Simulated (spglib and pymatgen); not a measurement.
Sc2CCl2: a form to analyse

A powder of Sc$_{2}$CCl$_{2}$ is trigonal.

Simulated powder pattern, Mo Kα, λ = 0.71073 Å (kinematic, ideal powder, no thermal factors, no anomalous dispersion; the 18 strongest lines at most, above 1 %, up to 2θ = 45°):

| 2θ (°) | I/Imax (%) |
|---|---|
| 4.04 | 100 |
| 8.09 | 15 |
| 13.69 | 22 |
| 15.92 | 77 |
| 18.34 | 45 |
| 20.32 | 7.5 |
| 21.29 | 7.7 |
| 23.82 | 25 |
| 24.17 | 5.7 |
| 24.58 | 18 |
| 28.78 | 12 |
| 30.23 | 8.9 |
| 31.51 | 11 |
| 34.49 | 5.6 |
| 37.55 | 6.9 |
| 37.69 | 9.4 |
| 38.85 | 7.6 |
| 42.35 | 5.6 |

Q: Assign Miller indices and find the cell.

A: Centring P, a = b = 3.444 Å, c = 10.071 Å, α = β = 90.00°, γ = 120.00°. Lines: 4.04° (0001), 8.09° (0002), 13.69° (1 0 -1 0), 15.92° (1 0 -1 2)+(0 1 -1 2), 18.34° (1 0 -1 3)+(0 1 -1 3), 20.32° (0005), 21.29° (0 1 -1 4)+(1 0 -1 4), 23.82° (1 1 -2 0), 24.17° (1 1 -2 1), 24.58° (0 1 -1 5)+(1 0 -1 5), 28.78° (0 2 -2 2)+(2 0 -2 2), 30.23° (0 2 -2 3)+(2 0 -2 3), 31.51° (1 1 -2 5), 34.49° (2 0 -2 5)+(0 2 -2 5), 37.55° (1 1 -2 7), 37.69° (2 1 -3 2)+(1 2 -3 2), 38.85° (2 1 -3 3)+(1 2 -3 3), 42.35° (1 2 -3 5)+(2 1 -3 5). The structure behind the pattern has space group P-3m1 (No. 164); the lines alone need not fix it.

Coordinates from mp-28479 of the Materials Project (computed, not measured). (spglib and pymatgen; tolerance 0.01 Å.)
